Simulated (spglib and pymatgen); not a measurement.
## Dy(AlC)3: one structure

The cell below is in an arbitrary setting: basis, origin, orientation and order of atoms are not standard.

```xyz
14
Lattice="-1.7080 2.9583 0.0000 -5.1240 2.9583 0.0000 -1.7080 2.9583 17.2568" Properties=species:S:1:pos:R:3 pbc="T T T"
Al    -7.5782     7.2408    11.3043
Al    -2.4542     2.3102     2.6758
Al    -5.8702     4.2824     4.6756
Al    -2.4542     2.3102     6.6753
Al    -7.5782     7.2408    15.3037
Al    -4.1622     5.2686    13.3040
C     -5.8702     4.2824     1.9725
C     -4.1622     5.2686    16.0071
C     -2.4542     2.3102     4.6756
C     -5.8702     4.2824     7.3787
C     -4.1622     5.2686    10.6009
C     -7.5782     7.2408    13.3040
Dy    -4.1622     3.2963     0.3614
Dy    -5.8702     6.2547     8.9898
```

Question: Find the space group, the conventional cell and the occupied Wyckoff positions.

Answer: Hexagonal, point group 6/mmm, Pearson symbol hP14; the primitive cell holds 14 atoms. Sites, in one of the equivalent choices of origin:

Space group P6₃/mmc (No. 194); a = b = 3.416 Å, c = 17.257 Å, α = β = 90.00°, γ = 120.00°

```csv
atom,site,symmetry,x,y,z
Dy,2a,-3m.,0.0000,0.0000,0.0000
Al,4f,3m.,0.3333,0.6667,0.1341
Al,2d,-6m2,0.6667,0.3333,0.2500
C,4f,3m.,0.6667,0.3333,0.0934
C,2c,-6m2,0.3333,0.6667,0.2500
```

Structure: Materials Project mp-1104803, relaxed with DFT. Worked out with spglib and pymatgen to 0.01 Å.
